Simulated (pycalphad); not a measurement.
Computed with pycalphad from the COST 507 light-alloy database (1999), at 1 atm. The data set is of 1999 and partly superseded. Phase fractions are per mole of atoms.

Q: Give the equilibrium state of Al-3.07Ce (at.%) at 252 °C.

A: fcc, fraction 0.857, with <0.01 Ce at.%; AL11_CEND3L, fraction 0.143, with 21.4 Ce at.%.

Database names, with the compositions (at.%) that they take in these runs: AL11_CEND3L: Al 79 Ce 21.
